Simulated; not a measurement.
Consider the energy of the reaction as written. Reaction: cell A + 4 H (atom) → Mo (bcc) + 2 H2S (gas). The sign is products less reactants.

Cell A: a layer of MoS2 (R3m), 3 atoms, hexagonal cell of 3.15 Å (8.6 Å²), symmetry P-6m2 within 0.02 Å, 3.1 Å thick under 16 Å of vacuum, in-plane vectors held at the crystal's; planes from bottom to top: S | Mo | S; all atoms within 0.5 Å of the crystal's sites, in a cell too small to show a reconstruction; the host is a cell from a database of computed structures that this text hasn't matched to a measured one; spin state with PBE: run without spin, k-point mesh 11×11×1.
```
MoS2
1.0
    3.15319     0.00000     0.00000
   -1.57660     2.73074     0.00000
    0.00000     0.00000    18.91874
Mo S
1 2
Direct
  0.00000   0.00000   0.50000
  0.66667   0.33333   0.58285
  0.66667   0.33333   0.41715
```

Reference: Mo (bcc, Im-3m), 1 atom in the cell; spin state with PBE: run without spin, k-point mesh 26×26×26 on the run's own vectors. Conventional cell: a = 3.131 Å, b = 3.131 Å, c = 3.131 Å, α = 90.00°, β = 90.00°, γ = 90.00°.

Reference: an isolated H2S molecule (singlet) in a box of 11 × 13 × 13 Å.

Reference: an isolated H atom (doublet) in a box of 11 × 11 × 12 Å.

Computed with an electronic-structure code (plane waves, PAW), its PAW set soft_1, cutoff 420 eV, 500 eV for r2SCAN. The structures are at rest with PBE+D3(BJ), within the held lattices; other levels are single points on them. HSE06 runs on coarser k-point meshes, mended by the PBE difference between the two meshes. Some cells are metallic or hold partly filled levels, where a hybrid on a coarse mesh is less sure. Neutral cells; Fermi-Dirac smearing of at most 0.10 eV in the solids, energies taken to zero width. The lattices are those relaxed with PBE+D3(BJ), so at other levels the solids can be strained, which adds to the spread. A dispersion term (D3(BJ), or D4 for r2SCAN) was computed beside these levels and is taken off wherever the name lacks it. No zero-point or thermal terms. The d electrons get no Hubbard U.

Question: Give the value at the level r2SCAN+D4.

Answer: -6.91 eV, for cell A + 4 H (atom) → Mo (bcc) + 2 H2S (gas).

Question: List the value at the remaining levels and say how far they part.

Answer: 
```
Functional  value (eV)  less r2SCAN+D4
----------  ----------  --------------
PBE              -6.99           -0.08
PBE+D3(BJ)       -6.80            0.11
r2SCAN           -7.02           -0.11
HSE06            -7.03           -0.12
```

The levels shown span 0.23 eV, from HSE06 (-7.03) to PBE+D3(BJ) (-6.80).

The program is an electronic-structure code.
